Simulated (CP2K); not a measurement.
Two runs for the S L₂,₃ edge of 2-methylthiazole. Run A: CP2K XAS_TDP, all-electron GAPW, PBEh(45%), aug-cc-pVDZ, TDA, ZORA, spin–orbit coupling. Run B differs in one setting.

First lines with a strength over 0.0003. A:

```csv
atom,energy (eV),states,"strength, one atom"
S6 (bonded to 2 C),164.31,1,0.0007
,164.39,1,0.0003
,164.40,1,0.0016
,164.74,1,0.0019
,165.47,3,0.0014
```

B:

```csv
atom,energy (eV),states,"strength, one atom"
S6 (bonded to 2 C),167.27,1,0.0005
,167.36,1,0.0003
,167.38,1,0.0016
,167.70,1,0.0019
,168.44,3,0.0014
```

Question: Which was it: the basis, GW2X switched on, the functional?

GW2X switched on. GW2X shifts the lines nearly together; each 2p level gets its own shift. The lowest line over the strength cut lies at 167.27 eV, against 164.31 eV (PBEh(45%), aug-cc-pVDZ).

Wall times in the study that this comes from, which may hold more runs than are used here (CP2K, core-level spectrum, PBEh(45%), all-electron, C4H5NS, 11 atoms, basis aug-cc-pVDZ): 2 runs, 27 to 82 s each, on 2 threads of Arm Neoverse V2, shared host.

[Banner, clock and machine lines of the logs are left out without a mark of their own.]

[Logs are printed without paths, hosts, clocks, repeated set-up lines and the standing remarks that a program may print on its own settings, such as how far it seeks lower states.]

[Hosts, paths, dates, database ids (printed as entryN), source tags and the programs' standing remarks are cut or masked in the printed files.]
